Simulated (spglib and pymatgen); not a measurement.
Data:

```
CELL_PARAMETERS angstrom
      6.21232    -1.87835     0.00000
      6.21232     1.87835     0.00000
     -2.93801     0.00000    10.98096
ATOMIC_POSITIONS crystal
  Er 0.69320 0.69320 0.79650
  Er 0.30680 0.30680 0.19850
  Er 0.11360 0.11360 0.43190
  Er 0.99990 0.99990 0.99460
  Mn 0.88490 0.88490 0.57830
  S  0.03590 0.03590 0.77660
  S  0.96240 0.96240 0.21490
  S  0.33950 0.33950 0.94880
  S  0.65960 0.65960 0.05190
  S  0.74290 0.74290 0.35900
  S  0.26610 0.26610 0.64690
  S  0.49530 0.49530 0.50210
```

Problem. What is the symmetry of this crystal? Give space group, standard cell and sites.

Solution. Monoclinic, point group m, Pearson symbol mS24; the primitive cell holds 12 atoms. Sites, in one of the equivalent choices of origin:

Space group Cm (No. 8); a = 12.4246 Å, b = 3.7567 Å, c = 11.3672 Å, α = 90.00°, β = 104.98°, γ = 90.00°

```json
[
 {"atom": "Er", "site": "2a", "symmetry": "m", "x": "0.3068", "y": "0.0000", "z": "0.2035"},
 {"atom": "Er", "site": "2a", "symmetry": "m", "x": "0.1932", "y": "0.5000", "z": "0.8015"},
 {"atom": "Er", "site": "2a", "symmetry": "m", "x": "0.8864", "y": "0.0000", "z": "0.5681"},
 {"atom": "Er", "site": "2a", "symmetry": "m", "x": "0.0001", "y": "0.0000", "z": "0.0054"},
 {"atom": "Mn", "site": "2a", "symmetry": "m", "x": "0.1151", "y": "0.0000", "z": "0.4217"},
 {"atom": "S", "site": "2a", "symmetry": "m", "x": "0.4641", "y": "0.5000", "z": "0.2234"},
 {"atom": "S", "site": "2a", "symmetry": "m", "x": "0.0376", "y": "0.0000", "z": "0.7851"},
 {"atom": "S", "site": "2a", "symmetry": "m", "x": "0.1605", "y": "0.5000", "z": "0.0512"},
 {"atom": "S", "site": "2a", "symmetry": "m", "x": "0.3404", "y": "0.0000", "z": "0.9481"},
 {"atom": "S", "site": "2a", "symmetry": "m", "x": "0.2571", "y": "0.0000", "z": "0.6410"},
 {"atom": "S", "site": "2a", "symmetry": "m", "x": "0.2339", "y": "0.5000", "z": "0.3531"},
 {"atom": "S", "site": "2a", "symmetry": "m", "x": "0.0047", "y": "0.5000", "z": "0.4979"}
]
```

Coordinates from mp-1225601 of the Materials Project (computed, not measured). Worked out with spglib and pymatgen to 0.01 Å.
